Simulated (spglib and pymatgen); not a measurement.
A powder of YbB4 is tetragonal.

Simulated powder pattern, Cu Kα, λ = 1.54184 Å (kinematic, ideal powder, no thermal factors, no anomalous dispersion; the 18 strongest lines at most, above 1 %, up to 2θ = 90°):

```tsv
2θ (°)	I/Imax (%)
21.81	61
25.00	42
28.01	77
33.42	60
35.78	100
40.03	12
42.19	17
44.47	17
46.04	17
51.69	17
53.01	32
53.38	28
54.67	13
57.99	38
59.56	16
71.62	26
73.03	12
82.43	14
```

### Question
What lattice and cell parameters give these lines?

### Answer
Centring P, a = b = 7.123 Å, c = 4.074 Å, α = β = γ = 90.00°. Lines: 21.81° (001), 25.00° (200), 28.01° (210), 33.42° (201), 35.78° (211), 40.03° (310), 42.19° (221), 44.47° (002), 46.04° (311), 51.69° (202), 53.01° (410), 53.38° (212), 54.67° (330), 57.99° (411), 59.56° (331), 71.62° (412), 73.03° (332), 82.43° (531). The structure behind the pattern has space group P4/mbm (No. 127); the lines alone need not fix it.

Structure: Materials Project mp-1189298, relaxed with DFT. Analysis: spglib and pymatgen, 0.01 Å.
